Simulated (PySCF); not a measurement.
**Computed properties of AlCl2, SMILES [Cl][Al+][Cl], charge +1**

AlCl2, SMILES [Al+]([Cl])[Cl], charge +1. The structure is a stationary point at TPSSh-D3(BJ)/def2-TZVP. The spin state was assumed, not searched. The isomer is the one that the SMILES or the coordinates give; other isomers of the formula were not compared. One conformer was computed; it need not be the lowest. All values are computed for the isolated molecule unless a solvent is named; none is compared with measurement here.

**Structure.** The optimised structure has D∞h symmetry. All 4 harmonic modes at TPSSh-D3(BJ)/def2-TZVP (PySCF) are real, so it is a minimum. With heavy atoms numbered as in [Al+:1]([Cl:2])[Cl:3], the shortest bond between them is Al1–Cl2 at 2.002 Å and the longest Al1–Cl3 at 2.002 Å.

**Vibrations.** The strongest infrared lines (harmonic, unscaled, degenerate partners summed) lie at 797 cm⁻¹ (164 km/mol, Al 72 %, Cl 28 %), 134 cm⁻¹ (95 km/mol, Al 72 %, Cl 28 %). The softest mode is at 134 cm⁻¹ and the zero-point energy is 2.1 kcal/mol.

**Electronic structure.** r2SCAN/def2-TZVPD (PySCF) places the frontier levels at -14.82 and -9.17 eV, a gap of 5.65 eV and a mean polarisability of 43.4 bohr³.

**Excitations.** TDA-ωB97X/def2-SVPD (PySCF) has S1 at 6.05 eV (205 nm, f = 0.000, dark); the most intense of the 10 singlets computed lies at 6.49 eV (f = 0.11). Strengths of degenerate partners are summed. T1 (TDA) is at 5.74 eV, 0.31 eV under S1. No vertical singlet excitation falls in the visible range (under 3.1 eV).
